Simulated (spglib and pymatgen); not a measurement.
**LuBr3 in P6₃/mmc**

Space group P6₃/mmc (No. 194); a = b = 10.141 Å, c = 3.633 Å, α = β = 90.00°, γ = 120.00°

```csv
atom,site,symmetry,x,y,z
Lu,2d,-6m2,0.6667,0.3333,0.2500
Br,6h,mm2,0.2156,0.4311,0.2500
```

### Question
Do the factor-group analysis of the Γ-point phonons.

### Answer
Point group 6/mmm, 8 atoms in the primitive cell, 24 modes. Γ = A1g + A2g + 2B1g + E1g + 3E2g + 2A2u + B1u + B2u + 3E1u + E2u. Acoustic: A2u + E1u. IR active: A2u + 2E1u. Raman active: A1g + E1g + 3E2g. Silent: A2g + 2B1g + B1u + B2u + E2u. (Labels as in phonopy's character tables, standard setting.)

Coordinates from mp-866214 of the Materials Project (computed, not measured). Analysis: spglib and pymatgen, 0.01 Å.
